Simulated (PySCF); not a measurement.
Stepwise substitution at one centre (Ge Br-OCH3). All species are isolated molecules in the gas phase. One relaxed conformer stands for each flexible species; it need not be the lowest. Strings in code marks are SMILES.

The LUMO from two functionals at the same geometries (PBE0-D3(BJ)/def2-SVP), both in PySCF: PBE-D3(BJ)/def2-TZVP and PBE0-D3(BJ)/def2-TZVP. 

```tsv
species	PBE0-D3(BJ)/def2-TZVP (eV)
1 of 4 Br replaced by OCH3 (`C[O][Ge]([Br])([Br])[Br]` (C–O–Ge–Br torsion 60°))	-2.26
2 of 4 Br replaced by OCH3 (`[Ge]([Br])([O]C)([O]C)[Br]` (C–O–Ge–Br torsion -179°, Br–Ge–O–C torsion 63°))	-1.49
3 of 4 Br replaced by OCH3	-0.57
```

What does PBE-D3(BJ)/def2-TZVP give for each?


- 1 of 4 Br replaced by OCH3 (`C[O][Ge]([Br])([Br])[Br]` (C–O–Ge–Br torsion 60°)): -3.13
- 2 of 4 Br replaced by OCH3 (`[Ge]([Br])([O]C)([O]C)[Br]` (C–O–Ge–Br torsion -179°, Br–Ge–O–C torsion 63°)): -2.43
- 3 of 4 Br replaced by OCH3: -1.61
Over these rows, drawn at random from the members with no instability flagged (it was tested for open shells, ions and some series alone), PBE minus PBE0-D3(BJ): mean -0.95 eV, from -1.03 eV to -0.87 eV.
